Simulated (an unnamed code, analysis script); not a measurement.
# BaCoSO: non-collinear orders, part 2 of 3

Wanted: the lowest arrangement of moments that fits this cell of BaCoSO.

unnamed code; PBE with U = 3.5 eV on Co d, PAW set soft_2.

So far. Step 2 (Starting state): The run ends ferromagnetic, with a net moment of 12 μB a cell. Only this order was typed.

In doubt: warnings of the run leave room for a lower electronic state (step 3), so energies may not be the lowest and differences between runs may mislead.

### 3. Start: ferro

Level of this step: unnamed-code DFT on spinors from a typed pattern of moment directions; PBE+U, PAW default (unnamed code).

The parallel pattern comes first.

input.yaml

```yaml
crystal:
  lattice:
    - [2.01771, -6.456897, 0.0]
    - [-4.03542, 0.0, 6.179544]
    - [-4.03542, 0.0, -6.179544]
  atoms:
    - { symbol: Ba, position: [0.227244, 0.431811, 0.181811] }
    - { symbol: Ba, position: [0.227244, 0.931811, 0.681811] }
    - { symbol: Ba, position: [0.772756, 0.568189, 0.818189] }
    - { symbol: Ba, position: [0.772756, 0.068189, 0.318189] }
    - { symbol: Co, position: [0.811278, 0.5778195, 0.3278195], spin: 2.38, spin_axis: [0.0, 0.0, 1.0] }
    - { symbol: Co, position: [0.811278, 0.0778195, 0.8278195], spin: 2.38, spin_axis: [0.0, 0.0, 1.0] }
    - { symbol: Co, position: [0.188722, 0.4221805, 0.6721805], spin: 2.38, spin_axis: [0.0, 0.0, 1.0] }
    - { symbol: Co, position: [0.188722, 0.9221805, 0.1721805], spin: 2.38, spin_axis: [0.0, 0.0, 1.0] }
    - { symbol: S, position: [0.619134, 0.2797835, 0.0297835] }
    - { symbol: S, position: [0.619134, 0.7797835, 0.5297835] }
    - { symbol: S, position: [0.380866, 0.7202165, 0.9702165] }
    - { symbol: S, position: [0.380866, 0.2202165, 0.4702165] }
    - { symbol: O, position: [0.0, 0.75, 0.25] }
    - { symbol: O, position: [0.0, 0.25, 0.75] }
    - { symbol: O, position: [0.0, 0.5, 0.5] }
    - { symbol: O, position: [0.0, 0.0, 0.0] }
kpoints:
  mp_grid: { grid: [3, 3, 3] }
hamiltonian:
  xc: pbe
  hubbard: { sites: [{ species: Co, l: d, u_eff: 3.5 }] }
scf:
  occupations: { method: fermi_dirac, width: 0.05 }
  max_iter: 120
  convergence: { dr2_threshold: 1.0e-08 }
basis:
  ecutwfc: 350.0
magnetization:
  noncollinear: true
```

On the command line:

```
dft run input.yaml --threads 2 --pin off --max-ram 4096MiB --backend cpu --events-out ev --progress --plain --runs-dir out
```

Numbers of over 12 decimals in the logs are rounded to 6 here.

Output:

```text
[...]
this run first makes a single point of its starting geometry on two collinear spin channels, or without spin where it has no moments, for its own SCFs to start from. `scf.lower_state_search: off` leaves that single point out
Crystal: 16 atoms, lattice volume = 322.032 Å³
Basis set: ecut = 350 eV, 4779 PW (Γ)
Bands: 100, of which v1, the nominal top of the filled ones, is band 78 counted from 1 (77 counted from 0)
Symmetry: 8 space group operations
[...]
k-points: 10 of 27
[...]
Starting moments: Σ|m| = 9.52 μB on 4 of 16 sites
[...]
SCF iter   1: F=—  HF=-50190.296569 eV  |F-HF|=—  |Δ(HF+E_count)|=         —  Δρ=6.04e-2 (↑4.32e-2 ↓6.04e-2)  dr2=4.36e1  dr2_m=1.02e0  M=10.739 μB ∫|m|=10.910 μB  β_m=1.00  ethr=3.10e-3  ⟨swp⟩=2.0  Hψ=11001  notcnv=0
[...]
SCF iter  28: F=-50189.377760 eV  HF=-50189.377760 eV  |F-HF|=7.82e-9  |Δ(HF+E_count)|=   4.34e-9  Δρ=9.44e-7 (↑8.67e-7 ↓9.44e-7)  dr2=9.32e-9  dr2_m=9.38e-11  M=12.000 μB ∫|m|=12.069 μB  ethr=6.41e-12  ⟨swp⟩=3.0  Hψ=4988  notcnv=0
SCF 1 converged in 28 iterations: F = -50189.377760 eV  dr2 = 9.32e-9
[...]
Symmetry: 4 space group operations
k-points: 10 of 27 (time reversal used)
[...]
SCF iter   4: F=—  HF=-50189.377760 eV  |F-HF|=—  |Δ(HF+E_count)|=   6.85e-6  Δρ=2.04e-5 (↑1.57e-5 ↓2.04e-5)  dr2=3.06e-6  dr2_m=3.59e-8  M=12.000 μB ∫|m|=12.069 μB  ethr=7.06e-8  ⟨swp⟩=1.0  Hψ=4081  notcnv=0
this run first made a single point of its starting geometry. This run's own SCFs start from that state's density, with starting moments (0.01, 0.01, 0.01, 0.01, 2.38, 2.38, 2.38, 2.38, 0.07, 0.07, 0.07, 0.07, 0.15, 0.15, 0.15, 0.15 Bohr magnetons, atom by atom). Of at least 1 other set(s) of starting moments it isn't known whether they lead lower.
Bands: 188, of which v1, the nominal top of the filled ones, is band 156 counted from 1 (155 counted from 0)
[...]
Stability of the state it starts from, as read at its close in the collinear treatment: not read negative (Ritz values of 1 − χ₀K, real part plus size of imaginary part, from 0.077 to 0.10, by its mixing steps under the symmetry group of the SCF that read it); its run was given moments
[...]
SCF iter   1: F=—  HF=-50189.378009 eV  |F-HF|=—  |Δ(HF+E_count)|=         —  Δρ=1.94e-6  dr2=1.03e-8  dr2_m=1.43e-10  ethr=3.42e-7  |M|=1.20e1 ∫|m|=1.21e1 μB  |m|>n=0.0e0 m-floor=0.0e0 τ_xc=0.0e0  β_m=0.30  ⟨swp⟩=3.7  Hψ=13401  notcnv=0
eigensolver tolerance schedule: the retry pair's looser diagonalisation over-reported the residual by 51868.49 of it (diagonalisation noise at an unbounded share of the residual, at the tolerance the schedule requests for it); recorded, not acted on — ethr = c·dr2/N_el stays at c = 1.0e-1
[...]
spin=Noncollinear: Resta preconditioning applied to the charge; magnetization (m_x, m_y, m_z) channels mix plain (no charge-response kernel on spin).
SCF iter   2: F=—  HF=-50189.377760 eV  |F-HF|=—  |Δ(HF+E_count)|=   2.49e-4  Δρ=4.46e-7  dr2=9.74e-10  dr2_m=3.11e-11  ethr=6.41e-12  |M|=1.20e1 ∫|m|=1.21e1 μB  |m|>n=0.0e0 m-floor=0.0e0 τ_xc=0.0e0  β_m=0.34  ⟨swp⟩=2.0  Hψ=7222  notcnv=0
SCF iter   3: F=-50189.377760 eV  HF=-50189.377760 eV  |F-HF|=2.18e-11  |Δ(HF+E_count)|=  7.28e-12  Δρ=2.80e-7  dr2=4.50e-10  dr2_m=2.37e-11  ethr=1.00e-12  |M|=1.20e1 ∫|m|=1.21e1 μB  |m|>n=0.0e0 m-floor=0.0e0 τ_xc=0.0e0  ⟨swp⟩=1.9  Hψ=3917  notcnv=0
SCF 2 converged in 3 iterations: F = -50189.377760 eV  dr2 = 4.50e-10
[...]
Symmetry: 4 space group operations + 4 with time reversal
k-points: 18 of 27
[...]
SCF iter  10: F=-50189.679770 eV  HF=-50189.679770 eV  |F-HF|=1.91e-9  |Δ(HF+E_count)|=   2.08e-9  Δρ=9.19e-7  dr2=3.66e-9  dr2_m=4.20e-10  ethr=6.41e-12  |M|=2.18e-15 ∫|m|=1.11e1 μB  |m|>n=0.0e0 m-floor=7.7e-5 τ_xc=4.0e-32  ⟨swp⟩=5.2  Hψ=12163  notcnv=0
SCF 3 converged in 10 iterations: F = -50189.679770 eV  dr2 = 3.66e-9
WARN: the levels of the run's close point to a turn of its moments, and an SCF from the close's moments turned to (0.00, 0.00, 0.00, 0.00, 2.38 along [0, 0, -1], 2.38 along [0, 0, -1], 2.38 along [0, 0, 1], 2.38 along [0, 0, 1], 0.00, 0.00, 0.00, 0.00, 0.00, 0.00, 0.00, 0.00 Bohr magnetons, atom by atom) closed 302.01 meV lower in free energy than the state that the run had reached: every number and product of the re [...]
SCF converged after 10 iterations
Stability not checked: this state was not tested for a lower state beside it, because this non-collinear magnet's GGA is evaluated by the locally collinear projection, under which the energy is not smooth in the magnetisation (locally_collinear_gga; see scf.lower_state_search)
Magnetization: |M| = 0.0000 μB,  M = (+0.0000, +0.0000, +0.0000) μB
Absolute magnetization: 11.0760 μB (∫|m|, with the PAW one-centre terms)
Moment direction: held on its axis by an average over the rotations of spin about it
  site 0: m = (+0.0000, +0.0000, -0.0036) μB, |m| = 0.0036 μB  (R = 1.21 Å)
  site 1: m = (+0.0000, +0.0000, -0.0036) μB, |m| = 0.0036 μB  (R = 1.21 Å)
  site 2: m = (-0.0000, +0.0000, +0.0036) μB, |m| = 0.0036 μB  (R = 1.21 Å)
  site 3: m = (-0.0000, +0.0000, +0.0036) μB, |m| = 0.0036 μB  (R = 1.21 Å)
  site 4: m = (+0.0000, +0.0000, -2.3267) μB, |m| = 2.3267 μB  (R = 0.81 Å)
  site 5: m = (+0.0000, +0.0000, -2.3267) μB, |m| = 2.3267 μB  (R = 0.81 Å)
  site 6: m = (-0.0000, +0.0000, +2.3267) μB, |m| = 2.3267 μB  (R = 0.81 Å)
  site 7: m = (-0.0000, +0.0000, +2.3267) μB, |m| = 2.3267 μB  (R = 0.81 Å)
  site 8: m = (+0.0000, +0.0000, -0.0513) μB, |m| = 0.0513 μB  (R = 0.98 Å)
  site 9: m = (+0.0000, +0.0000, -0.0513) μB, |m| = 0.0513 μB  (R = 0.98 Å)
  site 10: m = (-0.0000, +0.0000, +0.0513) μB, |m| = 0.0513 μB  (R = 0.98 Å)
  site 11: m = (-0.0000, +0.0000, +0.0513) μB, |m| = 0.0513 μB  (R = 0.98 Å)
  site 12: m = (-0.0000, +0.0000, +0.0000) μB, |m| = 0.0000 μB  (R = 0.81 Å)
  site 13: m = (-0.0000, +0.0000, +0.0000) μB, |m| = 0.0000 μB  (R = 0.81 Å)
  site 14: m = (-0.0000, +0.0000, -0.0000) μB, |m| = 0.0000 μB  (R = 0.81 Å)
  site 15: m = (-0.0000, +0.0000, -0.0000) μB, |m| = 0.0000 μB  (R = 0.81 Å)
Free energy (F): -50189.679770 eV
[...]
Internal energy: -50189.679770 eV  (E = F + TS)
E sigma→0 (E₀):  -50189.679770 eV
Fermi energy:    9.236922 eV
[...]
--- Hubbard shell moments (per corrected site; Tr N, ν in electrons; μ in μ_B) ---
  shell 0: Tr N=7.3771  μ_S=(+0.0000, -0.0000, -2.5299)  μ_L=(-0.0000, +0.0000, +0.0000)  μ=(+0.0000, +0.0000, -2.5299)  ν=0.0000 along (+0.000, +0.000, -1.000)
[...]
shell 2: Tr N=7.3771  μ_S=(-0.0000, -0.0000, +2.5299)  μ_L=(-0.0000, +0.0000, -0.0000)  μ=(-0.0000, +0.0000, +2.5299)  ν=0.0000 along (-0.000, -0.000, +1.000)
[...]
--- Band table (eV; the first three rows and the last of 18) ---
  k-point 0: bands = [... 74 lower, -2.6478, -2.6478, -2.3088, -2.3088, -2.1938, -2.1938, 2.8606, 2.8606, ... 106 higher]
  k-point 1: bands = [... 74 lower, -2.5441, -2.5441, -2.4016, -2.4016, -2.2866, -2.2866, 2.8903, 2.8903, ... 106 higher]
  k-point 2: bands = [... 74 lower, -2.5441, -2.5441, -2.4016, -2.4016, -2.2866, -2.2866, 2.8903, 2.8903, ... 106 higher]
  k-point 17: bands = [... 74 lower, -2.4564, -2.4564, -2.3085, -2.3085, -2.2158, -2.2158, 2.8804, 2.8804, ... 106 higher]
Occupation matrices written to <dir>
```

It took 5.9 min on 2 threads of Arm Neoverse V2, shared host; peak memory 2.4 GiB.

It ends antiferromagnetic; the largest site carries 2.33 μB. The program's own search turned the parallel start over.

Spin moment in the atom's sphere by atom:

```csv
atom,x (μB),y (μB),z (μB),size
Ba1,0.00,0.00,0.00,0.00
Ba2,0.00,0.00,0.00,0.00
Ba3,0.00,0.00,0.00,0.00
Ba4,0.00,0.00,0.00,0.00
Co5,0.00,0.00,-2.33,2.33
Co6,0.00,0.00,-2.33,2.33
Co7,0.00,0.00,2.33,2.33
Co8,0.00,0.00,2.33,2.33
S9,0.00,0.00,-0.05,0.05
S10,0.00,0.00,-0.05,0.05
S11,0.00,0.00,0.05,0.05
S12,0.00,0.00,0.05,0.05
O13,0.00,0.00,0.00,0.00
O14,0.00,0.00,0.00,0.00
O15,0.00,0.00,0.00,0.00
O16,0.00,0.00,0.00,0.00
```

### 4. Start: collinear ++--

A symmetric pattern; a run keeps it where it is stationary.

input.yaml: that of step 3 with these lines changed.

```diff
@@ -12,4 +12,4 @@
     - { symbol: Co, position: [0.811278, 0.0778195, 0.8278195], spin: 2.38, spin_axis: [0.0, 0.0, 1.0] }
-    - { symbol: Co, position: [0.188722, 0.4221805, 0.6721805], spin: 2.38, spin_axis: [0.0, 0.0, 1.0] }
-    - { symbol: Co, position: [0.188722, 0.9221805, 0.1721805], spin: 2.38, spin_axis: [0.0, 0.0, 1.0] }
+    - { symbol: Co, position: [0.188722, 0.4221805, 0.6721805], spin: 2.38, spin_axis: [0.0, 0.0, -1.0] }
+    - { symbol: Co, position: [0.188722, 0.9221805, 0.1721805], spin: 2.38, spin_axis: [0.0, 0.0, -1.0] }
     - { symbol: S, position: [0.619134, 0.2797835, 0.0297835] }
@@ -35 +35,6 @@
   noncollinear: true
+output:
+  write_density: true
+  write_potential: true
+  elf: true
+  volumetric_format: npy
```

Output:

```text
[...]
Crystal: 16 atoms, lattice volume = 322.032 Å³
Basis set: ecut = 350 eV, 4779 PW (Γ)
Bands: 100, of which v1, the nominal top of the filled ones, is band 78 counted from 1 (77 counted from 0)
Symmetry: 4 space group operations
[...]
k-points: 10 of 27 (time reversal used)
[...]
k-point 1: bands = [... 74 lower, -2.5441, -2.5441, -2.4016, -2.4016, -2.2866, -2.2866, 2.8903, 2.8903, ... 106 higher]
  k-point 2: bands = [... 74 lower, -2.5441, -2.5441, -2.4016, -2.4016, -2.2866, -2.2866, 2.8903, 2.8903, ... 106 higher]
  k-point 17: bands = [... 74 lower, -2.4565, -2.4565, -2.3085, -2.3085, -2.2158, -2.2158, 2.8803, 2.8803, ... 106 higher]
Occupation matrices written to <dir>
[key lines of the parts left out:]
SCF converged after 3 iterations
Magnetization: |M| = 0.0000 μB,  M = (+0.0000, +0.0000, +0.0000) μB
Free energy (F): -50189.679770 eV
Fermi energy:    9.236917 eV
```

Wall time 4.6 min (2 threads); peak memory 2.4 GiB; 9.1 min of CPU time.

It ends antiferromagnetic; the largest site carries 2.33 μB.

Spin moment in the atom's sphere by atom:

```csv
atom,x (μB),y (μB),z (μB),size
Ba1,0.00,0.00,0.00,0.00
Ba2,0.00,0.00,0.00,0.00
Ba3,0.00,0.00,0.00,0.00
Ba4,0.00,0.00,0.00,0.00
Co5,0.00,0.00,2.33,2.33
Co6,0.00,0.00,2.33,2.33
Co7,0.00,0.00,-2.33,2.33
Co8,0.00,0.00,-2.33,2.33
S9,0.00,0.00,0.05,0.05
S10,0.00,0.00,0.05,0.05
S11,0.00,0.00,-0.05,0.05
S12,0.00,0.00,-0.05,0.05
O13,0.00,0.00,0.00,0.00
O14,0.00,0.00,0.00,0.00
O15,0.00,0.00,0.00,0.00
O16,0.00,0.00,0.00,0.00
```

### 5. Start: random 2

Random directions favour no pattern, so the moments can find one that was not thought of.

input.yaml: that of step 4 with these lines changed.

```diff
@@ -10,6 +10,6 @@
     - { symbol: Ba, position: [0.772756, 0.068189, 0.318189] }
-    - { symbol: Co, position: [0.811278, 0.5778195, 0.3278195], spin: 2.38, spin_axis: [0.0, 0.0, 1.0] }
-    - { symbol: Co, position: [0.811278, 0.0778195, 0.8278195], spin: 2.38, spin_axis: [0.0, 0.0, 1.0] }
-    - { symbol: Co, position: [0.188722, 0.4221805, 0.6721805], spin: 2.38, spin_axis: [0.0, 0.0, -1.0] }
-    - { symbol: Co, position: [0.188722, 0.9221805, 0.1721805], spin: 2.38, spin_axis: [0.0, 0.0, -1.0] }
+    - { symbol: Co, position: [0.811278, 0.5778195, 0.3278195], spin: 2.38, spin_axis: [-0.77768, 0.608809, 0.156733] }
+    - { symbol: Co, position: [0.811278, 0.0778195, 0.8278195], spin: 2.38, spin_axis: [0.641503, -0.582406, 0.499276] }
+    - { symbol: Co, position: [0.188722, 0.4221805, 0.6721805], spin: 2.38, spin_axis: [0.302811, 0.011275, -0.952984] }
+    - { symbol: Co, position: [0.188722, 0.9221805, 0.1721805], spin: 2.38, spin_axis: [0.900199, -0.054901, 0.432003] }
     - { symbol: S, position: [0.619134, 0.2797835, 0.0297835] }
@@ -35,6 +35 @@
   noncollinear: true
-output:
-  write_density: true
-  write_potential: true
-  elf: true
-  volumetric_format: npy
```

Output:

```text
Warning: basis.ecutwfc = 350 eV is below the records' recommended 420 eV, and the density's cutoff is lower with it unless basis.ecutrho_ratio is high enough to keep the records' density cutoff: compare with a run at a higher cutoff
Ba: projections on atomic orbitals take those of the free atom [Kr 4d10] 5s2 5p6 6s2, of charge +0.00 (hamiltonian.pseudopotentials.projection_atoms); the dataset's partial waves leave at most 9.7e-6 of an orbital's norm unspanned inside its sphere
[...]
SCF iter  61: F=-50189.678152 eV  HF=-50189.678070 eV  |F-HF|=8.18e-5  |Δ(HF+E_count)|=   3.32e-4  Δρ=1.41e-4  dr2=6.90e-7  dr2_m=3.63e-5  ethr=6.67e-10  |M|=1.20e-2 ∫|m|=1.11e1 μB  |m|>n=0.0e0 m-floor=0.0e0 τ_xc=1.8e-2 mc-row=0.0e0  β_m=0.65  ⟨swp⟩=5.0  Hψ=15714  notcnv=0  defer=538
SCF iter  62: F=-50189.678621 eV  HF=-50189.678469 eV  |F-HF|=1.52e-4  |Δ(HF+E_count)|=   3.99e-4  Δρ=1.88e-4  dr2=1.12e-6  dr2_m=6.17e-5  ethr=4.42e-10  |M|=9.75e-3 ∫|m|=1.11e1 μB  |m|>n=0.0e0 m-floor=0.0e0 τ_xc=1.5e-2 mc-row=0.0e0  β_m=0.40  ⟨swp⟩=5.0  Hψ=17881  notcnv=0  defer=538
```

The job ended after 21 min (2 threads; peak memory 2.8 GiB).

The run was cut off at the time left to it in the session, and no result is taken from it.

### 6. Start: 90 degrees in a plane

input.yaml: that of step 5 with these lines changed.

```diff
@@ -10,6 +10,6 @@
     - { symbol: Ba, position: [0.772756, 0.068189, 0.318189] }
-    - { symbol: Co, position: [0.811278, 0.5778195, 0.3278195], spin: 2.38, spin_axis: [-0.77768, 0.608809, 0.156733] }
-    - { symbol: Co, position: [0.811278, 0.0778195, 0.8278195], spin: 2.38, spin_axis: [0.641503, -0.582406, 0.499276] }
-    - { symbol: Co, position: [0.188722, 0.4221805, 0.6721805], spin: 2.38, spin_axis: [0.302811, 0.011275, -0.952984] }
-    - { symbol: Co, position: [0.188722, 0.9221805, 0.1721805], spin: 2.38, spin_axis: [0.900199, -0.054901, 0.432003] }
+    - { symbol: Co, position: [0.811278, 0.5778195, 0.3278195], spin: 2.38, spin_axis: [1.0, 0.0, 0.0] }
+    - { symbol: Co, position: [0.811278, 0.0778195, 0.8278195], spin: 2.38, spin_axis: [0.0, 1.0, 0.0] }
+    - { symbol: Co, position: [0.188722, 0.4221805, 0.6721805], spin: 2.38, spin_axis: [-1.0, 0.0, 0.0] }
+    - { symbol: Co, position: [0.188722, 0.9221805, 0.1721805], spin: 2.38, spin_axis: [0.0, -1.0, 0.0] }
     - { symbol: S, position: [0.619134, 0.2797835, 0.0297835] }
```

Output:

```text
[...]
Crystal: 16 atoms, lattice volume = 322.032 Å³
Basis set: ecut = 350 eV, 4779 PW (Γ)
Bands: 188, of which v1, the nominal top of the filled ones, is band 156 counted from 1 (155 counted from 0)
Symmetry: 1 space group operations + 1 with time reversal
[...]
k-points: 27
[...]
Starting moments: Σ|m| = 9.52 μB on 4 of 16 sites
[...]
shell 2: Tr N=7.3771  μ_S=(-1.7883, -1.7895, -0.0007)  μ_L=(+0.0000, +0.0000, -0.0000)  μ=(-1.7883, -1.7895, -0.0007)  ν=0.0000 along (-0.707, -0.707, -0.000)
  shell 3: Tr N=7.3771  μ_S=(-1.7894, -1.7884, +0.0007)  μ_L=(+0.0000, +0.0000, -0.0000)  μ=(-1.7894, -1.7884, +0.0007)  ν=0.0000 along (-0.707, -0.707, +0.000)
Occupation matrices written to <dir>
[key lines of the parts left out:]
SCF converged after 60 iterations
Magnetization: |M| = 0.0000 μB,  M = (-0.0000, +0.0000, -0.0000) μB
Free energy (F): -50189.679770 eV
Fermi energy:    9.236916 eV
```

The job ended after 20 min (2 threads; peak memory 2.8 GiB).

It ends antiferromagnetic; the largest site carries 2.33 μB.

Spin moment in the atom's sphere by atom:

```csv
atom,x (μB),y (μB),z (μB),size
Ba1,0.00,0.00,0.00,0.00
Ba2,0.00,0.00,0.00,0.00
Ba3,0.00,0.00,0.00,0.00
Ba4,0.00,0.00,0.00,0.00
Co5,1.64,1.65,0.00,2.33
Co6,1.65,1.64,0.00,2.33
Co7,-1.64,-1.65,0.00,2.33
Co8,-1.65,-1.64,0.00,2.33
S9,0.04,0.04,0.00,0.05
S10,0.04,0.04,0.00,0.05
S11,-0.04,-0.04,0.00,0.05
S12,-0.04,-0.04,0.00,0.05
O13,0.00,0.00,0.00,0.00
O14,0.00,0.00,0.00,0.00
O15,0.00,0.00,0.00,0.00
O16,0.00,0.00,0.00,0.00
```

### 7. Start: tetrahedral

input.yaml: that of step 6 with these lines changed.

```diff
@@ -10,6 +10,6 @@
     - { symbol: Ba, position: [0.772756, 0.068189, 0.318189] }
-    - { symbol: Co, position: [0.811278, 0.5778195, 0.3278195], spin: 2.38, spin_axis: [1.0, 0.0, 0.0] }
-    - { symbol: Co, position: [0.811278, 0.0778195, 0.8278195], spin: 2.38, spin_axis: [0.0, 1.0, 0.0] }
-    - { symbol: Co, position: [0.188722, 0.4221805, 0.6721805], spin: 2.38, spin_axis: [-1.0, 0.0, 0.0] }
-    - { symbol: Co, position: [0.188722, 0.9221805, 0.1721805], spin: 2.38, spin_axis: [0.0, -1.0, 0.0] }
+    - { symbol: Co, position: [0.811278, 0.5778195, 0.3278195], spin: 2.38, spin_axis: [0.57735, 0.57735, 0.57735] }
+    - { symbol: Co, position: [0.811278, 0.0778195, 0.8278195], spin: 2.38, spin_axis: [0.57735, -0.57735, -0.57735] }
+    - { symbol: Co, position: [0.188722, 0.4221805, 0.6721805], spin: 2.38, spin_axis: [-0.57735, 0.57735, -0.57735] }
+    - { symbol: Co, position: [0.188722, 0.9221805, 0.1721805], spin: 2.38, spin_axis: [-0.57735, -0.57735, 0.57735] }
     - { symbol: S, position: [0.619134, 0.2797835, 0.0297835] }
```

Output:

```text
Warning: basis.ecutwfc = 350 eV is below the records' recommended 420 eV, and the density's cutoff is lower with it unless basis.ecutrho_ratio is high enough to keep the records' density cutoff: compare with a run at a higher cutoff
Ba: projections on atomic orbitals take those of the free atom [Kr 4d10] 5s2 5p6 6s2, of charge +0.00 (hamiltonian.pseudopotentials.projection_atoms); the dataset's partial waves leave at most 9.7e-6 of an orbital's norm unspanned inside its sphere
[...]
SCF iter  60: F=—  HF=-50189.676448 eV  |F-HF|=—  |Δ(HF+E_count)|=   4.88e-4  Δρ=1.24e-3  dr2=6.70e-5  dr2_m=1.56e-3  ethr=1.70e-9  |M|=5.93e-2 ∫|m|=1.11e1 μB  |m|>n=0.0e0 m-floor=0.0e0 τ_xc=8.6e-2 mc-row=0.0e0  β_m=0.07  ⟨swp⟩=4.1  Hψ=15396  notcnv=0  defer=540
SCF iter  61: F=—  HF=-50189.677514 eV  |F-HF|=—  |Δ(HF+E_count)|=   1.07e-3  Δρ=1.24e-3  dr2=5.12e-5  dr2_m=1.25e-3  ethr=1.70e-9  |M|=6.32e-2 ∫|m|=1.11e1 μB  |m|>n=0.0e0 m-floor=0.0e0 τ_xc=4.6e-2 mc-row=0.0e0  β_m=0.13  ⟨swp⟩=4.3  Hψ=15658  notcnv=0  defer=540
```

It took 21 min on 2 threads; peak memory 2.8 GiB.

The run was cut off at the time left to it in the session, and no result is taken from it.

(Continued in part 3 of 3.)

[Logs and program files are shortened in this print: banners, set-up blocks, solver, clock and traceback lines can be left out without a mark of their own.]

[Logs are printed without paths, hosts, clocks, repeated set-up lines and the standing remarks that a program may print on its own settings, such as how far it seeks lower states.]

[Hosts, paths, dates, database ids (printed as entryN), source tags and the programs' standing remarks are cut or masked in the printed files.]
